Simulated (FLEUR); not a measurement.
Worked example: self-consistent single point of MgH2 (P1, 6 atoms in the cell) in FLEUR.

Level of theory: PBE, all-electron FLAPW (FLEUR), scalar-relativistic valence.

The change in words: atoms moved at random. Reference geometry:
```xyz
6
Lattice="4.5200 0.0000 0.0000 0.0000 4.5200 0.0000 0.0000 0.0000 3.0200" Properties=species:S:1:pos:R:3 pbc="T T T"
Mg     0.0000     0.0000     0.0000
Mg     2.2600     2.2600     1.5100
H      1.3741     1.3741     0.0000
H      3.6341     0.8859     1.5100
H      0.8859     3.6341     1.5100
H      3.1459     3.1459     0.0000
```

Reference input (self-consistent single point, DFT, PBE, all-electron FLAPW (FLEUR), scalar-relativistic valence): Kmax = 4.4 1/bohr; GmaxXC = 17.6 1/bohr; xcFunctional = pbe; jspins = 1; l_soc = F; mode = hist; fermiSmearingEnergy = 0.00036749 Htr; mesh (inpgen div1-3) = 5 5 7; inpgen gamma flag = false; Gmax = 17.6 1/bohr; numbands = 0; maxIterBroyd = 15. This run's input differs from it in these lines:

```diff
@@ -10,8 +10,8 @@
 6
-12 -0.0000000000 0.0000000000 0.0000000000
-12 0.5000000000 0.5000000000 0.5000000000
-1 0.3040000000 0.3040000000 -0.0000000000
-1 0.8040000000 0.1960000000 0.5000000000
-1 0.1960000000 0.8040000000 0.5000000000
-1 0.6960000000 0.6960000000 -0.0000000000
+12 -0.0085630000 -0.0218680000 0.0005230000
+12 0.5092870000 0.4927270000 0.5086700000
+1 0.3176560000 0.3041030000 0.0108940000
+1 0.7949300000 0.2104460000 0.4975090000
+1 0.2000860000 0.8058380000 0.4936510000
+1 0.6866040000 0.7087540000 -0.0112480000
 
@@ -78,4 +78,7 @@
       <atomGroup species="Magnesium (Mg)">
-         <relPos label="                   1">.0000000000 .0000000000 .0000000000</relPos>
-         <relPos label="                   2">1.000/2.000 1.000/2.000 1.000/2.000</relPos>
+         <relPos label="                   1">-.0085630000 -.0218680000 .0005230000</relPos>
+         <force calculate="T" relaxXYZ="TTT"/>
+      </atomGroup>
+      <atomGroup species="Magnesium (Mg)">
+         <relPos label="                   2">-.4907130000 .4927270000 -.4913300000</relPos>
          <force calculate="T" relaxXYZ="TTT"/>
@@ -83,6 +86,15 @@
       <atomGroup species="Hydrogen (H)">
-         <relPos label="                   3">.3040000000 .3040000000 .0000000000</relPos>
-         <relPos label="                   4">-.1960000000 .1960000000 1.000/2.000</relPos>
-         <relPos label="                   5">.1960000000 -.1960000000 1.000/2.000</relPos>
-         <relPos label="                   6">-.3040000000 -.3040000000 .0000000000</relPos>
+         <relPos label="                   3">.3176560000 .3041030000 .0108940000</relPos>
+         <force calculate="T" relaxXYZ="TTT"/>
+      </atomGroup>
+      <atomGroup species="Hydrogen (H)">
+         <relPos label="                   4">-.2050700000 .2104460000 .4975090000</relPos>
+         <force calculate="T" relaxXYZ="TTT"/>
+      </atomGroup>
+      <atomGroup species="Hydrogen (H)">
+         <relPos label="                   5">.2000860000 -.1941620000 .4936510000</relPos>
+         <force calculate="T" relaxXYZ="TTT"/>
+      </atomGroup>
+      <atomGroup species="Hydrogen (H)">
+         <relPos label="                   6">-.3133960000 -.2912460000 -.0112480000</relPos>
          <force calculate="T" relaxXYZ="TTT"/>
```

The program printed (abridged):

```
 Iteration:     1   Distance:      12.57695495 me/bohr^3
 Iteration:     2   Distance:      11.72573283 me/bohr^3
 Iteration:     3   Distance:       1.73662803 me/bohr^3
 Iteration:     4   Distance:       1.71397857 me/bohr^3
 Iteration:     5   Distance:       0.44662577 me/bohr^3
   [... 8 lines left out ...]
 Iteration:    14   Distance:       0.00003192 me/bohr^3
 Iteration:    15   Distance:       0.00001548 me/bohr^3
 Iteration:    16   Distance:       0.00001443 me/bohr^3
 Iteration:    17   Distance:       0.00000177 me/bohr^3
 Reset of history
 Run finished successfully
 Stop message:
   Structural relaxation: new displacements generated

[file out, last iteration]
             iter=     18
[...]
          total density-effective poten   -6.1653214583E+02
          total charge density-energy d   -3.4379668695E+01
 Updated energy parameters for spin:           1
[...]
 fermi energy and band-weighting factors:
    0.428662    0.474109    0.500349

[...]
FERMIE:
          first approx. to ef    (T=0)  :   0.015995 htr   (energy of the highest occ. eigenvalue)
          number of occ. states  (T=0)  :       1056
          first approx. to seigv (T=0)  : -28.886987 htr
          sum of weights of occ. states :  12.000000
          sum of semicore charge        :   0.000000 e
FERHIS:  Fermi-Energy by histogram:
          bandgap                     :   0.139643 htr
   [... lines left out ...]
          charge neutrality (T=0)     :   0.000000    (zero if the highest occ. eigenvalue is "entirely" occupied)
 Direct bandgap for spin            1 :   0.16911013581256448       Htr
 ---->    free energy=                      -403.0393134051 htr
   [... lines left out ...]
 TOTAL FORCE FOR ATOM TYPE=  4  X= -1.752   Y=  1.798   Z=  2.839
                       FX_TOT= 0.010499 FY_TOT=-0.009760 FZ_TOT= 0.000328
 TOTAL FORCE FOR ATOM TYPE=  5  X=  1.709   Y= -1.658   Z=  2.817
                       FX_TOT=-0.001382 FY_TOT=-0.000850 FZ_TOT= 0.001575
 TOTAL FORCE FOR ATOM TYPE=  6  X= -2.677   Y= -2.488   Z= -0.064
                       FX_TOT=-0.001770 FY_TOT=-0.003221 FZ_TOT= 0.002821
```

The run converged in 17 iterations. FLEUR gives forces in its relaxation mode, with a further iteration, so its stop message speaks of a relaxation. Against the reference run the free energy goes up by 15.8 meV/atom, the largest force goes from 0.017 to 0.737 eV/Å and the gap on the mesh goes from 3.930 to 3.800 eV.

The starting cell has typed, rounded lattice constants, without a prior relaxation at this level. For this run, on top of that: atoms moved at random. Values depend on the basis (sphere radii, cutoffs, local orbitals), which need not be converged.

Cost on one core of a shared machine: roughly 10 min.
